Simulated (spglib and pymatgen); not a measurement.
## K2Fe2SeS3 in P1

Space group P1 (No. 1); a = 5.4522 Å, b = 6.6824 Å, c = 6.6970 Å, α = 116.08°, β = 101.02°, γ = 101.89°

```csv
atom,site,symmetry,x,y,z
K,1a,1,0.2447,0.3607,0.6403
K,1a,1,0.7447,0.6341,0.3512
Fe,1a,1,0.2488,0.9964,0.0094
Fe,1a,1,0.7569,0.0062,0.0027
Se,1a,1,0.4012,0.9144,0.6860
S,1a,1,0.1044,0.2970,0.0946
S,1a,1,0.5978,0.0855,0.2949
S,1a,1,0.9014,0.7057,0.9209
```

Describe the stacking of atomic layers parallel to (010) and the surface mesh of an ideal cut.

Surface mesh 5.452 Å × 6.697 Å, angle 101.0°, area 35.84 Å². The stacking repeats (up to a lateral shift) every 5.668 Å. Layers (atoms within 0.1 Å grouped), per mesh:

| layer | height (Å) | atoms | gap to next (Å) |
|---|---|---|---|
| 1 | 0.00 | K | 0.41 |
| 2 | 0.41 | S | 1.18 |
| 3 | 1.59 | Se | 0.49 |
| 4 | 2.08 | Fe2 | 0.48 |
| 5 | 2.56 | S | 1.20 |
| 6 | 3.76 | S | 0.36 |
| 7 | 4.12 | K | 1.55 |

Structure: Materials Project mp-1223698, relaxed with DFT. Analysis: spglib and pymatgen, 0.01 Å.
